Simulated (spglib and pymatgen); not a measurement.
```cif
data_Rh6Tc2
_chemical_formula_sum 'Tc2 Rh6'
_space_group_name_H-M_alt 'P63/mmc'
_space_group_IT_number 194
_space_group_name_Hall '-P 6c 2c'
_cell_length_a 5.43463
_cell_length_b 5.43463
_cell_length_c 4.32068
_cell_angle_alpha 90.000
_cell_angle_beta 90.000
_cell_angle_gamma 120.000
loop_
_atom_site_label
_atom_site_type_symbol
_atom_site_symmetry_multiplicity
_atom_site_Wyckoff_symbol
_atom_site_fract_x
_atom_site_fract_y
_atom_site_fract_z
_atom_site_occupancy
Tc1 Tc 2 d 0.66667 0.33333 0.25000 1
Rh1 Rh 6 h 0.16838 0.33677 0.25000 1
```

Problem. Compute the powder pattern for Cu Kα1 radiation (λ = 1.54056 Å).

Solution. Simulated powder pattern, Cu Kα1, λ = 1.54056 Å (kinematic, ideal powder, no thermal factors, no anomalous dispersion; the 30 strongest lines at most, above 1 %, up to 2θ = 90°):

| 2θ (°) | I/Imax (%) | hkl |
|---|---|---|
| 38.21 | 25 | (2 0 -2 0) |
| 41.78 | 26 | (0002) |
| 43.77 | 100 | (2 0 -2 1) |
| 57.90 | 14 | (2 0 -2 2) |
| 69.07 | 16 | (2 2 -4 0) |
| 77.67 | 17 | (2 0 -2 3) |
| 81.79 | 2.6 | (4 0 -4 0) |
| 84.09 | 19 | (2 2 -4 2) |
| 85.45 | 14 | (4 0 -4 1) |

The structure is the DFT-relaxed one (GGA, GGA+U or r2SCAN) of Materials Project entry mp-867352. Analysis: spglib and pymatgen, 0.01 Å.
